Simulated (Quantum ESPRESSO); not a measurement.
Quadrupole interaction in K₃TlCl₆

```xyz
10
Lattice="0.0000 5.5739 5.5739 5.5739 0.0000 5.5739 5.5739 5.5739 0.0000" Properties=species:S:1:pos:R:3 pbc="T T T"
K      8.3609     8.3609     8.3609
K      2.7870     2.7870     2.7870
K      5.5739     5.5739     5.5739
Tl     0.0000     0.0000     0.0000
Cl     2.6095     5.5739     5.5739
Cl     8.5384     5.5739     5.5739
Cl     5.5739     2.6095     5.5739
Cl     5.5739     8.5384     5.5739
Cl     5.5739     5.5739     2.6095
Cl     5.5739     5.5739     8.5384
```
Geometry: a computed entry of the Materials Project; it was not checked against measured cells. It is K3TlCl6 in Fm-3m; whether this form has been observed was not checked. Stability against distortions was not tested.

Convention: |Vzz| is the largest principal value, η_Q = (Vxx − Vyy)/Vzz, |C_Q| = |eQVzz/h|. Cores are frozen. Against all-electron runs on small test molecules, this scheme's |Vzz| missed by −3 to −9 % on Cl.

Quadrupole moments taken as inputs (sizes, barn, from the tables of PySCF and pymatgen): ³⁹K 0.0585, ³⁵Cl 0.0817.

Task: What do the calculations give at each independent site (field gradients by a PBE PAW density (pw.x of a modified build of Quantum ESPRESSO, JTH datasets) with the all-electron reconstruction of Petrilli and co-workers, 25 Ha, k-mesh 4×4×4 through Γ)?

Result: 
```
site                          site symmetry  Vzz (a.u.)   η_Q  ∣C_Q∣ (MHz)
----------------------------  -------------  ----------  ----  -----------
K1 (atoms 1, 2)                        -43m           0     –      0 (³⁹K)
K2 (atom 3)                            m-3m           0     –      0 (³⁹K)
Tl (atom 4)                            m-3m           0     –            –
Cl (atoms 5, 6, 7, 8, 9, 10)            4mm       1.313  0.00  25.2 (³⁵Cl)
```
